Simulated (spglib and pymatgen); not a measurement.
```
LiLa(WO4)2
1.0
    7.27451     0.00000     0.00000
   -0.17298     7.49558     0.00000
   -3.30189    -3.14570     6.11267
Li La W O
2 2 4 16
Direct
  0.25030   0.67690   0.01000
  0.74970   0.32310   0.99000
  0.18510   0.28720   0.46150
  0.81490   0.71280   0.53850
  0.26190   0.29240   0.02880
  0.73810   0.70760   0.97120
  0.64570   0.10280   0.28250
  0.35430   0.89720   0.71750
  0.18470   0.36540   0.80940
  0.81530   0.63460   0.19060
  0.44520   0.53480   0.24870
  0.55480   0.46520   0.75130
  0.86080   0.00940   0.19820
  0.13920   0.99060   0.80180
  0.70520   0.01110   0.48080
  0.29480   0.98890   0.51920
  0.18000   0.64260   0.56360
  0.82000   0.35740   0.43640
  0.48120   0.82760   0.00940
  0.51880   0.17240   0.99060
  0.04260   0.30270   0.08850
  0.95740   0.69730   0.91150
  0.38480   0.17060   0.25590
  0.61520   0.82940   0.74410
```

Task: Compute the reciprocal basis b1, b2, b3 (a_i·b_j = 2π δ_ij).

Result: rows in 1/Å:
```
0.8637  0.0199  0.4768
0.0000  0.8383  0.4314
0.0000  0.0000  1.0279
```

Zone volume 0.7442 Å⁻³.

Task: How many irreducible k-points remain of a Γ-centred 5×5×6 mesh, with time reversal?

Result: 76 of 150.

Structure: Materials Project mp-1210919, relaxed with DFT. (spglib and pymatgen; tolerance 0.01 Å.)
